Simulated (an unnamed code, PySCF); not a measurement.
Gas-phase reaction (SMILES): COB(F)F + F (HF) → FB(F)F + CO (CH4O); hydrogen fluoride cleaves one B-O bond, a model of a ligand-exchange step.

Geometries: B3LYP-D3(BJ)/def2-TZVP minima from the unnamed code, one conformer each, not searched for the lowest. Cores are frozen in the correlated levels unless marked. No spin-orbit coupling. Non-relativistic. CBS marks a two-point X^-3 extrapolation of the correlation energy; Hartree-Fock from the larger set. Thermal terms are rigid-rotor harmonic-oscillator values from B3LYP-D3(BJ) frequencies (unnamed code or PySCF) at 298.15 K and 1 atm. 1 Eh = 627.5095 kcal/mol.

```tsv
species	E, CCSD(T)/CBS(cc-pVTZ,cc-pVQZ) (unnamed code) (Eh)	E, wB97X-V/def2-TZVPD (unnamed code) (Eh)	H - E (Eh)	G - E (Eh)
COB(F)F	-339.56532	-339.87621	0.05906	0.02296
F (HF)	-100.39146	-100.45520	0.01259	-0.00713
FB(F)F	-324.34859	-324.60127	0.01684	-0.01208
CO (CH4O)	-115.60979	-115.73216	0.05533	0.02827
```

Q: Work out ΔE and ΔH, ΔG, ΔS and the equilibrium constant at 298.15 K at the first level, then ΔH at the second.

A: 
1. ΔE = [(-324.34859) + (-115.60979)] - [(-339.56532) + (-100.39146)] = -0.00160 Eh = -1.0 kcal/mol at CCSD(T)/CBS(cc-pVTZ,cc-pVQZ).
2. The terms H - E add up to 0.00052 Eh, so ΔH = (-0.00160 + (0.00052))×627.5095 = -0.7 kcal/mol.
3. The terms G - E add up to 0.00036 Eh, so ΔG = -0.8 kcal/mol, and ΔS = (0.00052 - (0.00036))×627509.5/298.15 = 0.3 cal/(mol K).
4. log10 K = -ΔG/(RT ln 10) = 0.6, with RT ln 10 = 1.3642 kcal/mol.
5. At wB97X-V/def2-TZVPD the same steps give ΔE = -1.3 and ΔH = -0.9 kcal/mol, a shift of -0.2 from the first level.
6. With ΔG under 1 kcal/mol in size, these levels don't settle on which side the equilibrium lies.
7. These values are not checked against measurement here, since the tables used lack a sound gas-phase enthalpy of formation for at least one species.
